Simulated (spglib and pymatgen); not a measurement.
Space group P-62m (No. 189); a = b = 6.852 Å, c = 3.858 Å, α = β = 90.00°, γ = 120.00°

```csv
atom,site,symmetry,x,y,z
Er,3g,m2m,0.5830,0.5830,0.5000
Al,3f,m2m,0.2347,0.2347,0.0000
Ni,2c,-6..,0.3333,0.6667,0.0000
Ni,1b,-62m,0.0000,0.0000,0.5000
```

**Question.** What layers does a cut along (001) meet, and what is the surface unit cell?

**Answer.** Surface mesh 6.852 Å × 6.852 Å, angle 120.0°, area 40.66 Å². The stacking repeats (up to a lateral shift) every 3.858 Å. Layers (atoms within 0.1 Å grouped), per mesh:

```tsv
layer	height (Å)	atoms	gap to next (Å)
1	0.00	Al3 Ni2	1.93
2	1.93	Er3 Ni	1.93
```

The structure is the DFT-relaxed one (GGA, GGA+U or r2SCAN) of Materials Project entry mp-1078826. (spglib and pymatgen; tolerance 0.01 Å.)
